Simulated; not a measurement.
# Preparing K3BrCl2 (P-3m1) as a host crystal

Before any defect goes in: K3BrCl2 (P-3m1) at rest, and how it screens a charge.

Main program and level: unnamed code; plane-wave PAW DFPT, PBEsol; dielectric tensors, Born charges and zone-centre modes of the host; PAW set soft_1, in the first sound run; inputs show where later runs differ.

### Step 1. Starting point

Symmetry: P-3m1, No. 164, trigonal system. Conventional cell: a = 4.483 Å, b = 4.483 Å, c = 11.001 Å, α = 90.00°, β = 90.00°, γ = 120.00°. Nearest to K lie 6 Cl at 3.14 Å. Nearest to K lie 3 Cl at 3.14 Å and 3 Br at 3.24 Å. Br has 6 K at 3.24 Å nearest. Cl has 6 K at 3.14 Å nearest. Farther neighbours and most contacts between anions are not listed.

### Step 2. Dielectric tensors of the host

The response to a uniform electric field gives the electronic dielectric tensor.

The input, eps/input.yaml:

```yaml
crystal:
  lattice:
    - [4.4828782022, 2.86e-08, 0.0]
    - [-2.2414391259, 3.8822863909, 0.0]
    - [0.0, 0.0, 11.0012217751]
  atoms:
    - { symbol: K, position: [0.0, 0.0, 0.5] }
    - { symbol: K, position: [0.3333333333, 0.6666666667, 0.1774033234] }
    - { symbol: K, position: [0.6666666667, 0.3333333333, 0.8225966766] }
    - { symbol: Br, position: [0.0, 0.0, 0.0] }
    - { symbol: Cl, position: [0.3333333333, 0.6666666667, 0.6613964545] }
    - { symbol: Cl, position: [0.6666666667, 0.3333333333, 0.3386035455] }
basis:
  ecutwfc: 420
hamiltonian:
  xc: pbesol
  pseudopotentials: { kind: paw, paw: { folder: soft_1 }, xc_functional: pbe }
kpoints:
  mp_grid: { grid: [6, 6, 3] }
scf:
  occupations: { method: fixed }
  max_iter: 100
phonons:
  method: dfpt
  dielectric: true
  rigid_motions: translations
```

Launch:

```bash
$ dft run input.yaml --threads 4 --pin off --max-ram 7536MiB --backend cpu --events-out ev --progress --plain --runs-dir out
```

Numbers of over 12 decimals in the logs are rounded to 6 here.

Log:

```text
[... repeated set-up lines and file paths are left out, and long positions are rounded to six places ...]
Engine: dft, aarch64-unknown-linux-gnu
Pseudopotentials: kind: paw
Pseudopotential: K, paw, valence charge 9, recommended cutoff 420 eV (normal), soft_1/K.paw
Pseudopotential: Br, paw, valence charge 7, recommended cutoff 420 eV (normal), soft_1/Br.paw
Pseudopotential: Cl, paw, valence charge 7, recommended cutoff 420 eV (normal), soft_1/Cl.paw
Functional definition: PBEsol
  exchange = pbesol_x
  correlation = pbesol_c
Crystal: 6 atoms, lattice volume = 191.463 Å³
Basis set: ecut = 420 eV, 3751 PW (Γ), exchange–correlation on 60×60×150 points (8 copies of the dense FFT grid, shifted against one another)
Bands: 30, of which v1, the nominal top of the filled ones, is band 24 counted from 1 (23 counted from 0)
Symmetry: 12 space group operations
k-points: 34 of 108 (irreducible under 2 space group operations, time reversal used)
Non-local potential: K, projectors of the file, l = 0: 3, l = 1: 2, l = 2: 2
Non-local potential: Br, projectors of the file, l = 0: 2, l = 1: 2, l = 2: 2
Non-local potential: Cl, projectors of the file, l = 0: 2, l = 1: 2, l = 2: 1
PAW form: soft (Blöchl's): semilocal exchange-correlation on the pseudo side does not see the compensation charge
PAW frozen core: K, regenerated for the run's functional, and the local potential with it (the file was generated under x = pbe(κ = 0.804, μ = 0.219515), c = pbe(β = 0.066725))
PAW frozen core: Br, regenerated for the run's functional, and the local potential with it (the file was generated under x = pbe(κ = 0.804, μ = 0.219515), c = pbe(β = 0.066725))
PAW frozen core: Cl, regenerated for the run's functional, and the local potential with it (the file was generated under x = pbe(κ = 0.804, μ = 0.219515), c = pbe(β = 0.066725))
PAW one-centre angular grid: K, 110 points (default); XC on 64 Gauss nodes
PAW one-centre angular grid: Br, 110 points (default); XC on 64 Gauss nodes
PAW one-centre angular grid: Cl, 110 points (default); XC on 64 Gauss nodes
Initial density: superposition of atomic densities (chi_scale 0.1, normalization cell, long waves kept (reshape's long-wave potential 0.15 eV rms))
Initial wavefunctions: pseudopotential atomic-orbital guess
Functional: x = pbesol(κ = 0.804, μ = 0.123457), c = pbesol(β = 0.046)
SCF iter   1: F=—  HF=-9419.943380 eV  |F-HF|=—  |Δ(HF+E_count)|=         —  Δρ=4.39e-2  dr2=6.14e0  ethr=3.10e-3  ⟨swp⟩=5.0  Hψ=4120  notcnv=0  defer=113
preconditioner: auto → Resta (q_TF=auto, 2.166 Å⁻¹)  ε∞=2.5  [insulator: Δε(μ)=3.487 eV  Ē_g=13.989 eV  n_scr=36 (ndim 8)  ℏωp=17.4 eV  f_vac=0.000  ε∞_Penn≈2.5]
SCF iter   2: F=—  HF=-9417.687012 eV  |F-HF|=—  |Δ(HF+E_count)|=    2.26e0  Δρ=1.23e-2  dr2=6.27e-1  ethr=3.10e-3  ⟨swp⟩=3.4  Hψ=2410  notcnv=0  defer=118
SCF iter   3: F=—  HF=-9417.458522 eV  |F-HF|=—  |Δ(HF+E_count)|=   2.28e-1  Δρ=5.38e-3  dr2=8.10e-2  ethr=1.31e-3  ⟨swp⟩=2.9  Hψ=2002  notcnv=0  defer=124
SCF iter   4: F=—  HF=-9417.462747 eV  |F-HF|=—  |Δ(HF+E_count)|=   4.23e-3  Δρ=1.12e-3  dr2=4.06e-3  ethr=1.69e-4  ⟨swp⟩=3.9  Hψ=1915  notcnv=0  defer=134
SCF iter   5: F=—  HF=-9417.466061 eV  |F-HF|=—  |Δ(HF+E_count)|=   3.31e-3  Δρ=3.33e-4  dr2=3.03e-4  ethr=8.45e-6  ⟨swp⟩=2.8  Hψ=2113  notcnv=0  defer=134
SCF iter   6: F=—  HF=-9417.466693 eV  |F-HF|=—  |Δ(HF+E_count)|=   6.31e-4  Δρ=7.96e-5  dr2=1.46e-5  ethr=6.32e-7  ⟨swp⟩=2.3  Hψ=1784  notcnv=0  defer=134
SCF iter   7: F=—  HF=-9417.466712 eV  |F-HF|=—  |Δ(HF+E_count)|=   1.94e-5  Δρ=2.03e-5  dr2=6.23e-7  ethr=3.05e-8  ⟨swp⟩=2.0  Hψ=1617  notcnv=0  defer=134
SCF iter   8: F=—  HF=-9417.466781 eV  |F-HF|=—  |Δ(HF+E_count)|=   6.87e-5  Δρ=3.42e-6  dr2=2.53e-8  ethr=1.30e-9  ⟨swp⟩=2.0  Hψ=1642  notcnv=0  defer=103
SCF iter   9: F=—  HF=-9417.466781 eV  |F-HF|=—  |Δ(HF+E_count)|=   7.88e-8  Δρ=7.14e-7  dr2=1.37e-9  ethr=5.27e-11  ⟨swp⟩=2.0  Hψ=1681  notcnv=0  defer=104
SCF iter  10: F=—  HF=-9417.466781 eV  |F-HF|=—  |Δ(HF+E_count)|=   1.93e-9  Δρ=2.04e-7  dr2=1.11e-10  ethr=1.00e-12  ⟨swp⟩=18.2  Hψ=8694  notcnv=0
SCF iter  11: F=-9417.466781 eV  HF=-9417.466781 eV  |F-HF|=1.82e-12  |Δ(HF+E_count)|=  1.82e-10  Δρ=7.51e-8  dr2=1.57e-11  ethr=1.00e-12  ⟨swp⟩=6.1  Hψ=4759  notcnv=0
SCF 1 converged in 11 iterations: F = -9417.466781 eV  dr2 = 1.57e-11
  greatest PAW one-centre occupation: 0.987 electrons in one spin orbital (limit 2), on the K atom at site 2 (counted from 0), in its partial waves of l = 0
NSCF: frozen V_eff on 4 k-points
DFPT response loops at Γ: preconditioner auto → Resta (q_TF=auto, 2.166 Å⁻¹)  ε∞=3.6 (no band partly filled); β = 1.00, the filter's whole step (`scf.mixing.beta` (0.50) is not read by the response loops at its default; [...]
SCF converged after 11 iterations
Free energy (F): -9417.466781 eV
Harris-Foulkes:  -9417.466781 eV  (|F-HF|=1.82e-12)
Internal energy: -9417.466781 eV  (E = F + TS)
E sigma→0 (E₀):  -9417.466781 eV
Fermi energy:    1.316503 eV
--- Per-component energies (eV) ---
  E_band       = -389.148074
  E_kinetic    = 1202.795021
  E_local      = -2461.416314  (includes V_loc(G=0)·N_el)
  E_nonlocal   = 155.839512
  E_hartree    = 825.635207
  E_xc         = -810.823325
  E_vxc        = -836.095766  (∫ρ·V_xc dr)
  E_paw        = -5838.470150  (= ΣΔE_a)
  E_vpaw       = -101.541189  (= ΣTr[D̂ρ^β])
  E_aug_tail   = 0.000212  (compensation charges beyond the density's cutoff)
  E_ewald      = -2491.599735
  E_core_change = 0.572791  (= ΣΔE_core)
  E_smearing   = -0.000000  (= −TS)
  E_closure    = 0.000000  (closes the sum)
  Σ components = -9417.466781   (vs F -9417.466781, Δ=0.00e0)
--- Band table (eV; the first three rows and the last of 34) ---
  k-point 0: bands = ["-26.1871", "-26.1481", "-26.1455", "-11.3954", [... 22 left out ...] "7.7689", "8.8108", "9.0534", "9.0534"]
  k-point 1: bands = ["-26.1871", "-26.1485", "-26.1451", "-11.4039", [... 22 left out ...] "8.0900", "8.7319", "9.0900", "9.2075"]
  [... further k-points left out ...]
--- Phonons (Γ-DFPT): 8 representative perturbations + reference, on 34 of 108 k-points (Σ response iterations 24) ---
  k mesh reduced under 2 symmetry operations, with k and −k counted as one. Each operation leaves every solved perturbation unchanged. A smaller set is not considered because the run solves the response to a homogeneous field
  ASR residual: 8.432e-5 → 0.000e0 eV/Å²; symmetrization residual: 7.369e-6 eV/Å²
  ASR residual per site (eV/Å²): 8.56e-6 7.14e-6 7.14e-6 6.05e-5 8.43e-5 8.43e-5
  Γ frequencies (cm⁻¹): 0.00 0.00 0.00 63.71 63.71 74.52 74.52 86.97 104.68 107.51 107.51 121.20 121.20 129.50 131.51 131.51 163.29 176.22
  ε∞ (high-frequency dielectric tensor):
        2.471206    -0.000000    -0.000000
        0.000000     2.471206     0.000000
       -0.000000     0.000000     2.463488
  ε⁰ (static dielectric tensor: ions relaxed, cell fixed):
        5.302627    -0.000000    -0.000000
       -0.000000     5.302627     0.000000
       -0.000000     0.000000     5.302145
  ε⁰ − ε∞ (ionic part):
        2.831421    -0.000000    -0.000000
       -0.000000     2.831421     0.000000
       -0.000000     0.000000     2.838658
  softest optical mode at Γ: 63.71 cm⁻¹; the repairs (sum rule, projections) moved no ω² at Γ by more than (1.29 cm⁻¹)²
  Born effective charges Z* (e; rows j = field, columns β = displacement):
    site 0:
         1.13311   -0.00000   -0.00000
         0.00000    1.13311    0.00000
        -0.00000    0.00000    1.15868
    site 1:
         1.11635    0.00000   -0.00000
        -0.00000    1.11635    0.00000
        -0.00000    0.00000    1.11134
    site 2:
         1.11635    0.00000   -0.00000
        -0.00000    1.11635    0.00000
        -0.00000    0.00000    1.11134
    site 3:
        -1.08993   -0.00000    0.00000
         0.00000   -1.08993   -0.00000
         0.00000   -0.00000   -1.06805
    site 4:
        -1.13794   -0.00000    0.00000
         0.00000   -1.13794   -0.00000
         0.00000   -0.00000   -1.15666
    site 5:
        -1.13794   -0.00000    0.00000
         0.00000   -1.13794   -0.00000
         0.00000   -0.00000   -1.15666
  Z* charge neutrality: 3.410e-5 e pre-enforcement
  k-mesh period / interband length: 26.9 Å / 1.31 Å = 20.57 at k = (0.0000, 0.0000, 0.0000), direct gap 4.541 eV — 14 or more, which is no proof of convergence
  optical modes at Γ without the LO–TO term, one row a degenerate level:
      ω (cm⁻¹)  modes    IR ((D/Å)²/amu)
         63.71      2             0.0238
         74.52      2             0.0000
         86.97      1             0.0650
        104.68      1             0.0000
        107.51      2             0.4043
        121.20      2             0.0000
        129.50      1             3.9157
        131.51      2             8.0855
        163.29      1             0.3397
        176.22      1             0.0000
  optical modes at Γ + LO–TO along q̂ = [1.0000, 0.0000, 0.0000]:
      ω (cm⁻¹)  modes    IR ((D/Å)²/amu)
         63.71      1             0.0119
         63.88      1             0.0019
         74.52      2             0.0000
         86.97      1             0.0650
        104.68      1             0.0000
        107.51      1             0.2021
        108.50      1             0.0107
        121.20      2             0.0000
        129.50      1             3.9157
        131.51      1             4.0427
        163.29      1             0.3397
        176.22      1             0.0000
        190.39      1             4.2442
  optical modes at Γ + LO–TO along q̂ = [0.0000, 1.0000, 0.0000]:
      ω (cm⁻¹)  modes    IR ((D/Å)²/amu)
         63.71      1             0.0119
         63.88      1             0.0019
         74.52      2             0.0000
         86.97      1             0.0650
        104.68      1             0.0000
        107.51      1             0.2021
        108.50      1             0.0107
        121.20      2             0.0000
        129.50      1             3.9157
        131.51      1             4.0427
        163.29      1             0.3397
        176.22      1             0.0000
        190.39      1             4.2442
  optical modes at Γ + LO–TO along q̂ = [0.0000, 0.0000, 1.0000]:
      ω (cm⁻¹)  modes    IR ((D/Å)²/amu)
         63.71      2             0.0238
         74.52      2             0.0000
         87.53      1             0.0071
        104.68      1             0.0000
        107.51      2             0.4043
        121.20      2             0.0000
        131.51      2             8.0855
        158.96      1             0.2138
        176.22      1             0.0000
        193.92      1             4.0997
```

Run time: 2.3 min. Hardware: 4 threads of Arm Neoverse N1, shared host; peak memory 1.1 GiB; 7.9 min of CPU time.

Electronic dielectric tensor:

```
2.47 0.00 0.00
0.00 2.47 0.00
0.00 0.00 2.46
```

Static dielectric tensor:

```
5.30 0.00 0.00
0.00 5.30 0.00
0.00 0.00 5.30
```

The principal values of the electronic dielectric tensor are 2.46, 2.47 and 2.47. The static dielectric tensor is isotropic, 5.30.

(Part 1 of 2 ends here.)

[Logs are printed without paths, hosts, clocks, repeated set-up lines and the standing remarks that a program may print on its own settings, such as how far it seeks lower states.]

[Hosts, paths, dates, database ids (printed as entryN), source tags and the programs' standing remarks are cut or masked in the printed files.]

[Runs of the host that timed out are not shown.]

[For some hosts the program warned that the k-mesh of the response run may be too coarse for force constants and the static dielectric constant; such warnings are not always shown.]
